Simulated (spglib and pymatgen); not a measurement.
Rb2Te2Pt: a form to analyse

```yaml
crystal:
  lattice:
    - [-2.01076, 4.10214, 5.37612]
    - [2.01076, -4.10214, 5.37612]
    - [2.01076, 4.10214, -5.37612]
  atoms:
    - { symbol: Rb, position: [0.70150, 0.20150, 0.50000] }
    - { symbol: Rb, position: [0.29850, 0.79850, 0.50000] }
    - { symbol: Te, position: [0.21235, 0.50000, 0.71235] }
    - { symbol: Te, position: [0.78765, 0.50000, 0.28765] }
    - { symbol: Pt, position: [0.00000, 0.00000, 0.00000] }
```

### Question
Give it as an XYZ file.

### Answer

```xyz
5
Lattice="-2.0108 4.1021 5.3761 2.0108 -4.1021 5.3761 2.0108 4.1021 -5.3761" Properties=species:S:1:pos:R:3 pbc="T T T"
Rb     0.0000     4.1021     2.1666
Rb     2.0108     0.0000     3.2095
Te     2.0108     1.7422     0.0000
Te     0.0000     2.3600     5.3761
Pt     0.0000     0.0000     0.0000
```

Coordinates from mp-1070498 of the Materials Project (computed, not measured). Worked out with spglib and pymatgen to 0.01 Å.
